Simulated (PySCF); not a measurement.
Gas-phase reaction: 2 GaF3 + 6 H → Ga2H6 + 3 F2

Computed with PySCF and rigid-rotor harmonic-oscillator thermochemistry at 1 bar. † marks an energy on the PBE0/def2-TZVP geometry and frequencies; other levels use their own. CCSD(T) freezes the core. 6-31G* has spherical d functions here. Open shells (unrestricted): H (multiplicity 2); the rest are closed-shell singlets. B3LYP is the form with VWN-RPA correlation. Ga: all electrons, no relativistic terms. Ga2H6: computed as isolated molecules; such fragments, hydroxides, amides, oligomers or adducts are transient or little studied in the gas. CCSD(T) isn't extrapolated to the basis-set limit; its ΔH°(298 K) is 689.9 kJ in def2-SVP and 643.1 kJ in def2-TZVPP. The harmonic model lacks anharmonicity and excited electronic states, which grow with temperature; levels with a mode under 35 cm⁻¹ are left out.

```json
[
 {"level": "B3LYP/def2-TZVP†", "ΔE electronic, kJ": "524", "ΔH°(298 K), kJ": "599", "ΔS°(298 K), J/K": "-371", "ΔG°(1600 K), kJ": "1268"},
 {"level": "CCSD(T)/def2-SVP†", "ΔE electronic, kJ": "615", "ΔH°(298 K), kJ": "690", "ΔS°(298 K), J/K": "-371", "ΔG°(1600 K), kJ": "1359"},
 {"level": "HF/6-31G*", "ΔE electronic, kJ": "1006", "ΔH°(298 K), kJ": "1084", "ΔS°(298 K), J/K": "-366", "ΔG°(1600 K), kJ": "1748"},
 {"level": "M06-2X/def2-TZVP†", "ΔE electronic, kJ": "678", "ΔH°(298 K), kJ": "753", "ΔS°(298 K), J/K": "-371", "ΔG°(1600 K), kJ": "1422"},
 {"level": "PBE/def2-SVP", "ΔE electronic, kJ": "493", "ΔH°(298 K), kJ": "564", "ΔS°(298 K), J/K": "-371", "ΔG°(1600 K), kJ": "1229"},
 {"level": "PBE/def2-TZVP†", "ΔE electronic, kJ": "496", "ΔH°(298 K), kJ": "571", "ΔS°(298 K), J/K": "-371", "ΔG°(1600 K), kJ": "1240"},
 {"level": "PBE0/def2-QZVP†", "ΔE electronic, kJ": "584", "ΔH°(298 K), kJ": "659", "ΔS°(298 K), J/K": "-371", "ΔG°(1600 K), kJ": "1329"},
 {"level": "PBE0/def2-TZVP", "ΔE electronic, kJ": "567", "ΔH°(298 K), kJ": "641", "ΔS°(298 K), J/K": "-371", "ΔG°(1600 K), kJ": "1311"},
 {"level": "r2SCAN/def2-TZVP†", "ΔE electronic, kJ": "553", "ΔH°(298 K), kJ": "628", "ΔS°(298 K), J/K": "-371", "ΔG°(1600 K), kJ": "1297"}
]
```
ΔH° is lowest at PBE/def2-SVP and highest at HF/6-31G*. No reference value is set beside these.
